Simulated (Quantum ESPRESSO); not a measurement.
Output of a Quantum ESPRESSO run (abridged):

```
     Message from routine setup:
     using ibrav=0 with symmetry is DISCOURAGED, use correct ibrav instead
     G-vector sticks info
     --------------------
     sticks:   dense  smooth     PW     G-vecs:    dense   smooth      PW
     Sum        2187    1099    317               101975    35999    5563

     bravais-lattice index     =            0
     lattice parameter (alat)  =      11.3436  a.u.
     unit-cell volume          =    1054.5277 (a.u.)^3
     number of atoms/cell      =            8
     number of atomic types    =            2
     number of electrons       =       120.00
     number of Kohn-Sham states=           72
     kinetic-energy cutoff     =      40.0000  Ry
     charge density cutoff     =     320.0000  Ry
     scf convergence threshold =      1.0E-09
     mixing beta               =       0.4000
     number of iterations used =            8  plain     mixing
     Exchange-correlation=  SLA  PZ   NOGX NOGC
                           (   1   1   0   0   0   0   0)

     crystal axes: (cart. coord. in units of alat)
               a(1) = (   1.000000   0.000000   0.000000 )
               a(2) = (   0.000000   0.667188   0.000000 )
               a(3) = (   0.000000   0.000000   1.082808 )

     reciprocal axes: (cart. coord. in units 2 pi/alat)
               b(1) = (  1.000000  0.000000  0.000000 )
               b(2) = (  0.000000  1.498827  0.000000 )
               b(3) = (  0.000000  0.000000  0.923525 )

     ./sn_lda_v1.4.uspp.F.UPF
     Pseudo is Ultrasoft + core correction, Zval = 14.0
     Using radial grid of  891 points,  6 beta functions with:
     Q(r) pseudized with  8 coefficients,  rinner =    1.350   1.350   1.350
                                                       1.350   1.350

     ./pd_lda_v1.4.uspp.F.UPF
     Pseudo is Ultrasoft + core correction, Zval = 16.0
     Using radial grid of  887 points,  6 beta functions with:
     Q(r) pseudized with  8 coefficients,  rinner =    1.130   1.130   1.130
                                                       1.130   1.130

     atomic species   valence    mass     pseudopotential
     Sn               14.00   118.71000     Sn( 1.00)
     Pd               16.00   106.42000     Pd( 1.00)

      8 Sym. Ops., with inversion, found ( 6 have fractional translation)

   Cartesian axes

     site n.     atom                  positions (alat units)
         1        Sn     tau(   1) = (   0.8072200   0.5003913   0.6424408  )
         2        Sn     tau(   2) = (   0.1927800   0.1667971   0.4403672  )
         3        Sn     tau(   3) = (   0.6927800   0.1667971   0.1010368  )
         4        Sn     tau(   4) = (   0.3072200   0.5003913   0.9817712  )
         5        Pd     tau(   5) = (   0.9912200   0.5003913   0.2098699  )
         6        Pd     tau(   6) = (   0.0087800   0.1667971   0.8729382  )
         7        Pd     tau(   7) = (   0.5087800   0.1667971   0.7512739  )
         8        Pd     tau(   8) = (   0.4912200   0.5003913   0.3315342  )

     number of k points=    18  Marzari-Vanderbilt smearing, width (Ry)=  0.0147
                       cart. coord. in units 2pi/alat
        k(    1) = (   0.0000000   0.0000000   0.0000000), wk =   0.0333333
        k(    2) = (   0.0000000   0.0000000   0.3078416), wk =   0.0666667
        k(    3) = (   0.0000000   0.2997654   0.0000000), wk =   0.0666667
   [... 15 lines left out ...]

     Dense  grid:   101975 G-vectors     FFT dimensions: (  72,  48,  72)

     Smooth grid:    35999 G-vectors     FFT dimensions: (  48,  32,  50)

     Initial potential from superposition of free atoms

     starting charge     113.9998, renormalised to     120.0000

     negative rho (up, down):  3.045E-01 0.000E+00

     Self-consistent Calculation

     iteration #  1     ecut=    40.00 Ry     beta= 0.40
     Davidson diagonalization with overlap
     ethr =  1.00E-02,  avg # of iterations =  4.2

     negative rho (up, down):  2.948E-01 0.000E+00

     total energy              =   -1423.30302116 Ry
     estimated scf accuracy    <      22.67248188 Ry

     iteration #  2     ecut=    40.00 Ry     beta= 0.40
     Davidson diagonalization with overlap
     ethr =  1.00E-02,  avg # of iterations =  2.0

     negative rho (up, down):  3.005E-01 0.000E+00

     total energy              =   -1430.11285295 Ry
     estimated scf accuracy    <       8.87547956 Ry

     iteration #  3     ecut=    40.00 Ry     beta= 0.40
     Davidson diagonalization with overlap
     ethr =  7.40E-03,  avg # of iterations =  2.0

     negative rho (up, down):  3.016E-01 0.000E+00

     total energy              =   -1430.93976508 Ry
     estimated scf accuracy    <       0.38837834 Ry

   [... 7 blocks of this kind left out ...]

     iteration # 11     ecut=    40.00 Ry     beta= 0.40
     Davidson diagonalization with overlap
     ethr =  7.25E-11,  avg # of iterations =  4.0

     negative rho (up, down):  3.019E-01 0.000E+00

     total energy              =   -1431.09093762 Ry
     estimated scf accuracy    <       0.00000007 Ry

     iteration # 12     ecut=    40.00 Ry     beta= 0.40
     Davidson diagonalization with overlap
     ethr =  5.75E-11,  avg # of iterations =  2.2

     negative rho (up, down):  3.019E-01 0.000E+00

     End of self-consistent calculation

          k = 0.0000 0.0000 0.0000 (  4513 PWs)   bands (ev):

   -35.8788 -35.8752 -35.8749 -35.8699 -35.8628 -35.8592 -35.8573 -35.8411
   -35.8388 -35.8241 -35.7979 -35.7974  -6.7486  -6.7324  -6.7170  -6.7145
    -6.7118  -6.6767  -6.6732  -6.6687  -6.6519  -6.6517  -6.6485  -6.6480
    -6.6467  -6.6385  -6.6308  -6.6237  -6.6119  -6.6112  -6.6075  -6.6046
     3.8324   6.5559   6.7208   7.6356   9.1939   9.2283  10.1413  10.1745
    10.1834  10.4715  10.6617  10.8038  11.0508  11.0769  11.1398  11.4259
    11.4988  11.8090  11.9520  12.0050  12.0169  12.0183  12.0467  12.1931
    13.2755  13.3441  13.6384  13.7704  15.3703  15.7078  17.8794  18.4715
    18.5870  18.6679  19.3085  20.0985  20.3538  20.6015  20.7455  21.2490

          k = 0.0000 0.0000 0.3078 (  4509 PWs)   bands (ev):

   -35.8780 -35.8761 -35.8742 -35.8717 -35.8610 -35.8584 -35.8560 -35.8486
   -35.8320 -35.8263 -35.7978 -35.7976  -6.7437  -6.7356  -6.7146  -6.7142
    -6.7011  -6.6811  -6.6723  -6.6668  -6.6601  -6.6481  -6.6467  -6.6464
    -6.6436  -6.6409  -6.6323  -6.6246  -6.6243  -6.6109  -6.6063  -6.6047
     4.2351   5.3409   7.3251   7.5601   9.0466   9.9854  10.2802  10.2902
    10.3103  10.4125  10.5913  10.6287  11.0339  11.0772  11.1167  11.2930
    11.4504  11.6031  11.7027  11.7655  11.8739  11.9127  12.0063  12.6033
    13.0528  13.4687  13.8027  14.7596  15.8163  16.3025  16.5144  17.6654
    18.1421  18.8193  19.5788  20.2285  20.4975  20.6767  21.0866  21.4387

   [... 16 blocks of this kind left out ...]

     the Fermi energy is    14.6098 ev

!    total energy              =   -1431.09093764 Ry
     estimated scf accuracy    <          3.1E-10 Ry
     smearing contrib. (-TS)   =       0.00054122 Ry
     internal energy E=F+TS    =   -1431.09147885 Ry

     The total energy is F=E-TS. E is the sum of the following terms:
     one-electron contribution =    -449.69390353 Ry
     hartree contribution      =     317.48933133 Ry
     xc contribution           =    -294.62258268 Ry
     ewald contribution        =   -1004.26432397 Ry

     convergence has been achieved in  12 iterations

     negative rho (up, down):  3.019E-01 0.000E+00

     Forces acting on atoms (cartesian axes, Ry/au):

     atom    1 type  1   force =    -0.00309828   -0.00000000   -0.00131084
     atom    2 type  1   force =     0.00309828    0.00000000    0.00131084
     atom    3 type  1   force =     0.00309828    0.00000000   -0.00131084
     atom    4 type  1   force =    -0.00309828   -0.00000000    0.00131084
     atom    5 type  2   force =     0.00119067    0.00000000    0.00086839
     atom    6 type  2   force =    -0.00119067    0.00000000   -0.00086839
     atom    7 type  2   force =    -0.00119067    0.00000000    0.00086839
     atom    8 type  2   force =     0.00119067    0.00000000   -0.00086839

     Total force =     0.007346     Total SCF correction =     0.000040

     negative rho (up, down):  3.019E-01 0.000E+00
          total   stress  (Ry/bohr**3)                   (kbar)     P=      -59.45
  -0.00031887   0.00000000   0.00000000          -46.91        0.00        0.00
   0.00000000  -0.00050238   0.00000000            0.00      -73.90        0.00
   0.00000000   0.00000000  -0.00039125            0.00        0.00      -57.56

   JOB DONE.
```

Q: Write an input that gives this output.

A: Other spellings and defaults could give the same log, and not every line can be read from it. The input that was run (DFT, LDA (PZ), plane waves, GBRV 1.5 ultrasoft (LDA) pseudopotentials):

```fortran
&control
  calculation = 'scf'
  prefix = 'SnPd'
  outdir = './tmp'
  pseudo_dir = './'
  tprnfor = .true.
  tstress = .true.
/
&system
  ibrav = 0
  nat = 8
  ntyp = 2
  ecutwfc = 40
  ecutrho = 320
  occupations = 'smearing'
  smearing = 'cold'
  degauss = 0.0147
/
&electrons
  conv_thr = 1.0d-9
  mixing_beta = 0.4
/
ATOMIC_SPECIES
Sn   118.7100  sn_lda_v1.4.uspp.F.UPF
Pd   106.4200  pd_lda_v1.4.uspp.F.UPF
ATOMIC_POSITIONS angstrom
Sn    4.8455794088    3.0037485000    3.8564432095
Sn    1.1572195912    1.0012495000    2.6434357905
Sn    4.1586190912    1.0012495000    0.6065037095
Sn    1.8441799088    3.0037485000    5.8933752905
Pd    5.9500944248    3.0037485000    1.2598065478
Pd    0.0527045752    1.0012495000    5.2400724522
Pd    3.0541040752    1.0012495000    4.5097460478
Pd    2.9486949248    3.0037485000    1.9901329522
K_POINTS automatic
4 5 3  0 0 0
CELL_PARAMETERS angstrom
   6.0027990000     0.0000000000     0.0000000000
   0.0000000000     4.0049980000     0.0000000000
   0.0000000000     0.0000000000     6.4998790000
```

The starting cell comes from a database of computed structures (which also holds hypothetical and non-ambient phases and stackings), without a prior relaxation at this level. Its lattice was rescaled by a random factor within 2.5 % of one. Spin polarisation is off. With a pressure of about -6 GPa the cell is away from its equilibrium volume at this level.
